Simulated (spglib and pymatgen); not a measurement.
**YbFe₅P₃ in Pnma**

```cif
data_Fe20P12Yb4
_chemical_formula_sum 'Yb4 Fe20 P12'
_space_group_name_H-M_alt 'Pnma'
_space_group_IT_number 62
_space_group_name_Hall '-P 2ac 2n'
_cell_length_a 11.82258
_cell_length_b 3.64420
_cell_length_c 10.28068
_cell_angle_alpha 90.000
_cell_angle_beta 90.000
_cell_angle_gamma 90.000
loop_
_atom_site_label
_atom_site_type_symbol
_atom_site_symmetry_multiplicity
_atom_site_Wyckoff_symbol
_atom_site_fract_x
_atom_site_fract_y
_atom_site_fract_z
_atom_site_occupancy
Yb1 Yb 4 c 0.20530 0.25000 0.91870 1
Fe1 Fe 4 c 0.01250 0.75000 0.29240 1
Fe2 Fe 4 c 0.49150 0.25000 0.40640 1
Fe3 Fe 4 c 0.17850 0.25000 0.21720 1
Fe4 Fe 4 c 0.20220 0.25000 0.62490 1
Fe5 Fe 4 c 0.43270 0.25000 0.03640 1
P1 P 4 c 0.11310 0.25000 0.42090 1
P2 P 4 c 0.37350 0.25000 0.23600 1
P3 P 4 c 0.10360 0.75000 0.09920 1
```

**Question.** Do the factor-group analysis of the Γ-point phonons.

**Answer.** Point group mmm, 36 atoms in the primitive cell, 108 modes. Γ = 18Ag + 9B1g + 18B2g + 9B3g + 9Au + 18B1u + 9B2u + 18B3u. Acoustic: B1u + B2u + B3u. IR active: 17B1u + 8B2u + 17B3u. Raman active: 18Ag + 9B1g + 18B2g + 9B3g. Silent: 9Au. (Labels as in phonopy's character tables, standard setting.)

**Question.** Can this crystal be polar, piezoelectric or chiral, and how many independent tensor components has it?

**Answer.** 
```
Quantity                                                                               Result
------------------------  -------------------------------------------------------------------
Point group                                                                               mmm
Centre of inversion                                                                       yes
Chiral (Sohncke) group                                                                     no
Spontaneous polarisation                                                            forbidden
Dielectric tensor                                       3 independent; non-zero ε11, ε22, ε33
Piezoelectric tensor                                                                 all zero
Elastic tensor            9 independent; non-zero C11, C12, C13, C22, C23, C33, C44, C55, C66
```

(Cartesian frame: a along x, b in the xy plane; Voigt indices.)

The structure is the DFT-relaxed one (GGA, GGA+U or r2SCAN) of Materials Project entry mp-1197850. Worked out with spglib and pymatgen to 0.01 Å.
